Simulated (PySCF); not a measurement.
Gas-phase reaction: GaH + CH₃C(CH₃)₂CH₃ = Ga(CH₃)₃ + 2 CH₂

Method: PySCF energies plus ideal-gas RRHO corrections (1 bar). † marks an energy on the PBE0/def2-TZVP geometry and frequencies; other levels use their own. CCSD(T) freezes the core. Open shells (unrestricted): CH₂ (multiplicity 3); the rest are closed-shell singlets. Ga: all electrons, no relativistic terms. Methyl groups turn as free rotors in Ga(CH₃)₃. GaH: computed as isolated molecules; such fragments, hydroxides, amides, oligomers or adducts are transient or little studied in the gas. CCSD(T) isn't extrapolated to the basis-set limit. The harmonic model lacks anharmonicity and excited electronic states, which grow with temperature; levels with a mode under 35 cm⁻¹ are left out. Internal rotation in CH₃C(CH₃)₂CH₃ is treated as a harmonic vibration of one conformer, which makes the entropy rough.

ΔH° and ΔS° at 298 K: BLYP/def2-TZVP† 693 kJ, 242 J/K; CCSD(T)/def2-SVP† 717 kJ, 242 J/K; HF/def2-TZVP† 455 kJ, 242 J/K; PBE/def2-SVP 746 kJ, 244 J/K.

**Question.** With the heat capacities included, give log10 K (1 bar) at 1000, 1600, 1800, 2000, 2500 K from BLYP/def2-TZVP†, CCSD(T)/def2-SVP†, HF/def2-TZVP†, PBE/def2-SVP.

**Answer.** 
```json
[
 {"T (K)": "1000", "BLYP/def2-TZVP†": "-23.2", "CCSD(T)/def2-SVP†": "-24.4", "HF/def2-TZVP†": "-10.7", "PBE/def2-SVP": "-25.8"},
 {"T (K)": "1600", "BLYP/def2-TZVP†": "-9.7", "CCSD(T)/def2-SVP†": "-10.4", "HF/def2-TZVP†": "-1.9", "PBE/def2-SVP": "-11.3"},
 {"T (K)": "1800", "BLYP/def2-TZVP†": "-7.2", "CCSD(T)/def2-SVP†": "-7.9", "HF/def2-TZVP†": "-0.3", "PBE/def2-SVP": "-8.6"},
 {"T (K)": "2000", "BLYP/def2-TZVP†": "-5.3", "CCSD(T)/def2-SVP†": "-5.9", "HF/def2-TZVP†": "1.0", "PBE/def2-SVP": "-6.5"},
 {"T (K)": "2500", "BLYP/def2-TZVP†": "-1.8", "CCSD(T)/def2-SVP†": "-2.3", "HF/def2-TZVP†": "3.2", "PBE/def2-SVP": "-2.8"}
]
```
